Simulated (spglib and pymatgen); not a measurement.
This cell was written in a non-standard basis with a shifted origin.

```yaml
crystal:
  lattice:
    - [3.05700, 3.05700, -17.20536]
    - [3.05700, 3.05700, -5.73512]
    - [6.11399, 0.00000, 0.00000]
  atoms:
    - { symbol: Ni, position: [0.37402, 0.55528, 0.47260] }
    - { symbol: Ni, position: [0.63260, 0.29670, 0.02516] }
    - { symbol: Ni, position: [0.18516, 0.63902, 0.57772] }
    - { symbol: Ni, position: [0.92658, 0.89760, 0.57772] }
    - { symbol: Ni, position: [0.37402, 0.55528, 0.02516] }
    - { symbol: Ni, position: [0.63260, 0.29670, 0.47260] }
    - { symbol: Ni, position: [0.92658, 0.89760, 0.02516] }
    - { symbol: Ni, position: [0.18516, 0.63902, 0.02516] }
    - { symbol: Ti, position: [0.52959, 0.84715, 0.52516] }
    - { symbol: Ti, position: [0.27959, 0.09715, 0.52516] }
    - { symbol: Ti, position: [0.77959, 0.59715, 0.02516] }
    - { symbol: Ti, position: [0.55059, 0.82615, 0.02516] }
    - { symbol: Ti, position: [0.02959, 0.34715, 0.52516] }
    - { symbol: Ti, position: [0.77959, 0.59715, 0.52516] }
    - { symbol: Ti, position: [0.27959, 0.09715, 0.02516] }
    - { symbol: Ti, position: [0.00859, 0.36815, 0.02516] }
```

**Question.** Reduce this cell to its standard setting and name the space group.

**Answer.** Tetragonal, point group 4/mmm, Pearson symbol tI32; the primitive cell holds 16 atoms. Sites, in one of the equivalent choices of origin:

Space group I4/mmm (No. 139); a = b = 6.114 Å, c = 11.470 Å, α = β = γ = 90.00°

```json
[
 {"atom": "Ti", "site": "4e", "symmetry": "4mm", "x": "0.0000", "y": "0.0000", "z": "0.2710"},
 {"atom": "Ti", "site": "4d", "symmetry": "-4m2", "x": "0.0000", "y": "0.5000", "z": "0.2500"},
 {"atom": "Ti", "site": "4c", "symmetry": "mmm.", "x": "0.0000", "y": "0.5000", "z": "0.0000"},
 {"atom": "Ti", "site": "2b", "symmetry": "4/mmm", "x": "0.0000", "y": "0.0000", "z": "0.5000"},
 {"atom": "Ti", "site": "2a", "symmetry": "4/mmm", "x": "0.0000", "y": "0.0000", "z": "0.0000"},
 {"atom": "Ni", "site": "16m", "symmetry": "..m", "x": "0.2237", "y": "0.2237", "z": "0.1293"}
]
```

Structure: Materials Project mp-1190013, relaxed with DFT. By spglib and pymatgen, symprec 0.01 Å.
